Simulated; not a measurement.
Eight cases of bond dissociation energy with Al to Br (electronic energies, kJ/mol), geometries: B3LYP-D3(BJ)/def2-TZVP. Functionals by the program in def2-TZVPD; columns hold the difference against the high level (AFQMC by cisd_afqmc): A = CCSD(T)/CBS(cc-pV(Q+d)Z,cc-pV(5+d)Z) + [CCSDT(Q) - CCSD(T)]/cc-pV(D+d)Z + core + X2C; B = CCSD(T)/CBS(cc-pV(T+d)Z,cc-pV(Q+d)Z) + [CCSDT(Q) - CCSD(T)]/cc-pV(D+d)Z + core + X2C. The cases were drawn at random from those of this class that have a high level and all functionals, leaving out states under which another spin lies or may lie. Left out are anions, K, Ca, elements past Kr, ionisation of Li, Na and Mg, pi-pi* triplets of linear molecules and other triplets made from a closed-shell parent. Runs that doubt their state, and full CI more than 15 mEh from coupled cluster, are set aside; a case stays where another high level and all functionals remain. AFQMC serves as high level only in triple zeta or larger, with a steady walk, a bar under 0.8 kcal/mol and agreement with other high levels or trials where they ran; where none ran, an unstable determinant or (outside 3d species) a high T1 diagnostic also bars it, so strongly correlated cases are thinned. No case was kept or dropped by the size of a functional's miss. Each difference is the functional minus the high level; affinities count positive where energy is released, gaps as the second state minus the first. UHF or UKS for unpaired electrons; spin-orbit terms are left out. CBS(X,Y): correlation extrapolated as X^-3, Hartree-Fock from the larger set (Q,5: extrapolated as (X+1)exp(-9√X)). A bracket is a step between two methods taken in the basis named. The functionals are non-relativistic, so their misses hold any scalar relativity. '+ core + X2C': CCSD(T) terms for core correlation (cc-pwCVTZ, 1s frozen past Ne) and scalar relativity (cc-pVTZ-DK). Where a partner has so few electrons that a lower coupled-cluster level is exact, that level stands in.

```
case                                                                                                        level  value    PBE  r2SCAN  CAM-B3LYP
----------------------------------------------------------------------------------------------------------  -----  -----  -----  ------  ---------
C2H4ClF (SMILES F[C@H](C)Cl) → CH3 (SMILES [CH3], doublet) + CHClF (SMILES F[CH]Cl, doublet)                    B  415.9  -21.3   -40.0      -24.5
C2H4Cl2 (SMILES ClCCCl) → 2 CH2Cl (SMILES [CH2]Cl, doublet)                                                     B  391.7  -25.9   -42.6      -29.0
SiHCl3 (trichlorosilane, SMILES Cl[SiH](Cl)Cl) → SiCl3 (SMILES Cl[Si](Cl)Cl, doublet) + H (doublet)             B  408.2  -38.1   -27.8      -10.7
CH2ClF (chloro(fluoro)methane, SMILES FCCl) → CHClF (SMILES Cl[CH]F, doublet) + H (doublet)                     A  444.1  -25.5   -26.9      -11.5
SiClF3 (chloro(trifluoro)silane, SMILES [Si](F)(F)(F)Cl) → SiF3 (SMILES F[Si](F)F, doublet) + Cl (doublet)      B  506.5  -28.9   -19.2      -31.1
SiNH2F3 (SMILES N[Si](F)(F)F) → NH2 (SMILES [NH2], doublet) + SiF3 (SMILES [Si](F)(F)F, doublet)                B  523.9  -41.7   -39.8      -24.2
C2H6S (SMILES CCS) → C2H5S (SMILES C[CH]S, doublet) + H (doublet)                                               B  423.5  -27.1   -28.5      -13.0
C2H4S (SMILES C1CS1) → C2H3S (SMILES [CH]1CS1, doublet) + H (doublet)                                           A  454.3  -24.8   -24.5       -7.1
```

Over these rows, PBE: mean -29.2, mean absolute 29.2, median absolute 26.5, largest -41.7; r2SCAN: mean -31.2, mean absolute 31.2, median absolute 28.2, largest -42.6; CAM-B3LYP: mean -18.9, mean absolute 18.9, median absolute 18.6, largest -31.1 kJ/mol. PBE lies above in 0 and below in 8 of the eight.
